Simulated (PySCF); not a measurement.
cyanogen (C2N2), singlet, geometry from GFN2-xTB. Base run: MP2/6-31G (PySCF).

PySCF was given this input:
```python
from pyscf import gto, scf, mp

mol = gto.Mole()
mol.atom = '''
    N    -0.000000   -0.000000   -1.835109
    C    -0.000000   -0.000000   -0.689099
    C     0.000000    0.000000    0.689099
    N     0.000000    0.000000    1.835109
'''
mol.basis = '6-31g'
mol.charge = 0
mol.spin = 0
mol.verbose = 4
mol.build()

mf = scf.RHF(mol)
mf.kernel()

pt = mp.MP2(mf, frozen=4)
pt.kernel()
print('E(MP2) = %.10f' % pt.e_tot)
mf.analyze()
```

The base run was repeated with changes; each row names its change, and settings that it needs were set with it.

```csv
change,basis functions,E (Eh),MP2 correlation (Eh),SCF-reference HOMO (eV),SCF-reference HOMO-LUMO gap (eV)
base,36,-184.91106,-0.41071,-13.61,15.42
basis = 3-21G,36,-183.97089,-0.40837,-13.49,15.62
basis = def2-SV(P),56,-184.99442,-0.55402,-13.67,15.40
basis = def2-SVP,56,-184.99442,-0.55402,-13.67,15.40
basis = cc-pVDZ,56,-185.15729,-0.55183,-13.53,15.39
basis = def2-SVPD,…,…,…,…,…
basis = 6-311++G**,…,…,…,…,…
basis = aug-cc-pVDZ,92,-185.18266,-0.57048,-13.62,15.11
"basis = 6-311+G(2d,p)",…,…,…,…,…
basis = cc-pVTZ,120,…,…,…,…
basis = pc-2,120,-185.30990,-0.65789,-13.63,15.16
basis = def2-TZVP,124,-185.32469,-0.66656,-13.62,15.20
basis = def2-TZVPP,124,-185.32469,-0.66656,-13.62,15.20
```

**Question.** Some entries are withheld; supply them.

**Answer.** 
- basis = def2-SVPD, basis functions: 80
- basis = def2-SVPD, E (Eh): -185.01951
- basis = def2-SVPD, MP2 correlation (Eh): -0.57449
- basis = def2-SVPD, SCF-reference HOMO (eV): -13.72
- basis = def2-SVPD, SCF-reference HOMO-LUMO gap (eV): 15.27
- basis = 6-311++G**, basis functions: 88
- basis = 6-311++G**, E (Eh): -185.22182
- basis = 6-311++G**, MP2 correlation (Eh): -0.58800
- basis = 6-311++G**, SCF-reference HOMO (eV): -13.66
- basis = 6-311++G**, SCF-reference HOMO-LUMO gap (eV): 15.07
- basis = 6-311+G(2d,p), basis functions: 108
- basis = 6-311+G(2d,p), E (Eh): -185.25765
- basis = 6-311+G(2d,p), MP2 correlation (Eh): -0.61842
- basis = 6-311+G(2d,p), SCF-reference HOMO (eV): -13.65
- basis = 6-311+G(2d,p), SCF-reference HOMO-LUMO gap (eV): 15.03
- basis = cc-pVTZ, E (Eh): -185.32012
- basis = cc-pVTZ, MP2 correlation (Eh): -0.66889
- basis = cc-pVTZ, SCF-reference HOMO (eV): -13.60
- basis = cc-pVTZ, SCF-reference HOMO-LUMO gap (eV): 15.26

Totals compare only among sets that treat the same electrons; sets with core potentials leave the core out.
